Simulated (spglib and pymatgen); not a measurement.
Input:

```yaml
crystal:
  lattice:
    - [3.75698, 0.00000, 0.00000]
    - [-1.87849, 3.25364, 0.00000]
    - [0.00000, 0.00000, 13.11514]
  atoms:
    - { symbol: Zr, position: [0.66667, 0.33333, 0.89002] }
    - { symbol: Zr, position: [0.33333, 0.66667, 0.10998] }
    - { symbol: Zr, position: [0.33333, 0.66667, 0.39002] }
    - { symbol: Zr, position: [0.66667, 0.33333, 0.60998] }
    - { symbol: Ni, position: [0.00000, 0.00000, 0.75000] }
    - { symbol: Ni, position: [0.00000, 0.00000, 0.25000] }
    - { symbol: P, position: [0.00000, 0.00000, 0.00000] }
    - { symbol: P, position: [0.00000, 0.00000, 0.50000] }
    - { symbol: P, position: [0.66667, 0.33333, 0.25000] }
    - { symbol: P, position: [0.33333, 0.66667, 0.75000] }
```

Q: What is the symmetry of this crystal? Give space group, standard cell and sites.

A: Hexagonal, point group 6/mmm, Pearson symbol hP10; the primitive cell holds 10 atoms. Sites, in one of the equivalent choices of origin:

Space group P6₃/mmc (No. 194); a = b = 3.7570 Å, c = 13.1151 Å, α = β = 90.00°, γ = 120.00°

```tsv
atom	site	symmetry	x	y	z
Zr	4f	3m.	0.3333	0.6667	0.1100
Ni	2b	-6m2	0.0000	0.0000	0.2500
P	2a	-3m.	0.0000	0.0000	0.0000
P	2d	-6m2	0.6667	0.3333	0.2500
```

The structure is the DFT-relaxed one (GGA, GGA+U or r2SCAN) of Materials Project entry mp-1079999. (spglib and pymatgen; tolerance 0.01 Å.)
